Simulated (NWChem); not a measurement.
[CH3][Ti]([CH3])=[S] (C₂H₆STi), optimised at PBE0/def2-SVP with NWChem:

```
Item                         Result
---------------------------  ------
highest occupied level (eV)   -6.86
orbital gap (eV)               4.45
dipole (D)                     4.48
```

For one or both, no frequency run checked for a minimum. def2 effective core potentials on Hf; no spin-orbit coupling.

**Question.** One Ti atom is replaced by Hf, giving [CH3][Hf](=[S])[CH3] (C$_{2}$H$_{6}$HfS), optimised at the same level. How do these values move?

**Answer.** 
```
quantity                     new value  change
---------------------------  ---------  ------
highest occupied level (eV)      -6.57   +0.29
orbital gap (eV)                  4.06   -0.39
dipole (D)                        6.08   +1.60
```
